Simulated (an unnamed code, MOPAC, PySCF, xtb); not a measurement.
Pair of molecules: CHN (SMILES C#N) (first 3 atoms) with AsH3 (SMILES [AsH3]); geometry from B3LYP-D3(BJ)/def2-TZVP, rigid monomers moved along the line of their centres of mass till N2···As4 is 3.91 Å.
(charge 0, multiplicity 1):
```xyz
7

C      0.67961     0.21391    -0.39600
N      1.23491     0.01475     0.58634
H      0.16018     0.39958    -1.30912
As    -0.24435    -0.10799     4.19952
H      0.97854     0.79436     4.28764
H      0.61118    -1.35990     4.06463
H     -0.32403    -0.25173     5.71922
```

Monomers are frozen at their geometry in the pair; levels with a basis set take the counterpoise correction. Rows marked so take none.

Rows in 3-21G carry no dispersion term and start afresh at each structure; the Pople sets are all-electron and without relativity. The state reached by PM6 isn't checked.

Programs: unnamed code (Gaussian basis) for Hartree–Fock, density functionals and correlated methods; MOPAC for PM6 (differences of heats of formation); PySCF for 3-21G rows, the dispersion terms; xtb for the GFN methods.

**Question.** One of these levels gives 2.7 meV for the interaction energy. Name it.
A. PM6
B. r2SCAN-D4/def2-TZVPPD
C. GFN2-xTB
D. HF/3-21G (no counterpoise)

**Answer.** A, PM6. The others give -85.6 (GFN2-xTB), -56.4 (HF/3-21G (no counterpoise)), -39.4 (r2SCAN-D4/def2-TZVPPD)

The unnamed code is an electronic-structure program.
